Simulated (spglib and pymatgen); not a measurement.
Space group Pm-3m (No. 221); a = 4.0250 Å, b = 4.0250 Å, c = 4.0250 Å, α = 90.00°, β = 90.00°, γ = 90.00°

```json
[
 {"atom": "Zr", "site": "1a", "symmetry": "m-3m", "x": "0.0000", "y": "0.0000", "z": "0.0000"},
 {"atom": "Pt", "site": "3c", "symmetry": "4/mm.m", "x": "0.0000", "y": "0.5000", "z": "0.5000"}
]
```

Problem. Expand the sites to the full conventional cell.

Solution. 4 atoms, in fractional coordinates:

| atom | x | y | z |
|---|---|---|---|
| Zr | 0.0000 | 0.0000 | 0.0000 |
| Pt | 0.0000 | 0.5000 | 0.5000 |
| Pt | 0.5000 | 0.0000 | 0.5000 |
| Pt | 0.5000 | 0.5000 | 0.0000 |

Coordinates from mp-30858 of the Materials Project (computed, not measured). By spglib and pymatgen, symprec 0.01 Å.
